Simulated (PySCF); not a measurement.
FSi, SMILES [Si]F (connectivity only; charge and spin as stated), charge +1, multiplicity 1. Coordinates come from a B3LYP-D3(BJ)/def2-TZVPD optimisation.

TDA-PBE/def2-TZVPD (PySCF) puts the lowest singlet excitations at 7.29, 7.29, 7.96, 8.09, 8.09, 9.37 eV and the lowest triplet (TDA) at 4.48 eV.

Task: What are the lowest singlet roots from EOM-CCSD/aug-cc-pVDZ (PySCF)? (Estimate from the structure and the level; the computed values follow.)

Result: 7.44, 7.44, 9.54, 9.54, 9.62, 10.38 eV; triplets 4.67, 4.67, 8.64 eV. S1 differs by 0.14 eV (second minus first; roots are paired by order, and the bases may differ).
